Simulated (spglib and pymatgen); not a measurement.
Space group R-3c, hexagonal axes (No. 167); a = b = 9.1421 Å, c = 31.7034 Å, α = β = 90.00°, γ = 120.00°

```json
[
 {"atom": "Sr", "site": "12c", "symmetry": "3.", "x": "0.0000", "y": "0.0000", "z": "0.1894"},
 {"atom": "Re", "site": "36f", "symmetry": "1", "x": "0.1769", "y": "0.0277", "z": "0.0342"},
 {"atom": "S", "site": "36f", "symmetry": "1", "x": "0.0052", "y": "0.3902", "z": "0.1969"},
 {"atom": "S", "site": "18e", "symmetry": ".2", "x": "0.2559", "y": "0.2559", "z": "0.2500"},
 {"atom": "S", "site": "12c", "symmetry": "3.", "x": "0.0000", "y": "0.0000", "z": "0.0923"}
]
```

Task: Which reflections appear in the electron diffraction pattern down [1 -1 0]?

Result: one of each Friedel pair, out to 0.48 1/Å (kinematic intensities, thin crystal, no double diffraction; above 0.5 % of the strongest):

```json
[
 {"hkl": "006", "g (1/Å)": "0.189", "d (Å)": "5.284", "I (%)": "25"},
 {"hkl": "110", "g (1/Å)": "0.219", "d (Å)": "4.571", "I (%)": "27"},
 {"hkl": "113", "g (1/Å)": "0.238", "d (Å)": "4.195", "I (%)": "3.8"},
 {"hkl": "1 1 -3", "g (1/Å)": "0.238", "d (Å)": "4.195", "I (%)": "3.8"},
 {"hkl": "116", "g (1/Å)": "0.289", "d (Å)": "3.457", "I (%)": "1.0"},
 {"hkl": "1 1 -6", "g (1/Å)": "0.289", "d (Å)": "3.457", "I (%)": "1.0"},
 {"hkl": "119", "g (1/Å)": "0.358", "d (Å)": "2.790", "I (%)": "8.4"},
 {"hkl": "1 1 -9", "g (1/Å)": "0.358", "d (Å)": "2.790", "I (%)": "8.4"},
 {"hkl": "0 0 12", "g (1/Å)": "0.379", "d (Å)": "2.642", "I (%)": "100"},
 {"hkl": "220", "g (1/Å)": "0.438", "d (Å)": "2.286", "I (%)": "7.4"},
 {"hkl": "223", "g (1/Å)": "0.448", "d (Å)": "2.234", "I (%)": "37"},
 {"hkl": "2 2 -3", "g (1/Å)": "0.448", "d (Å)": "2.234", "I (%)": "37"},
 {"hkl": "226", "g (1/Å)": "0.477", "d (Å)": "2.098", "I (%)": "0.6"},
 {"hkl": "2 2 -6", "g (1/Å)": "0.477", "d (Å)": "2.098", "I (%)": "0.6"}
]
```

Coordinates from mp-1199935 of the Materials Project (computed, not measured). By spglib and pymatgen, symprec 0.01 Å.
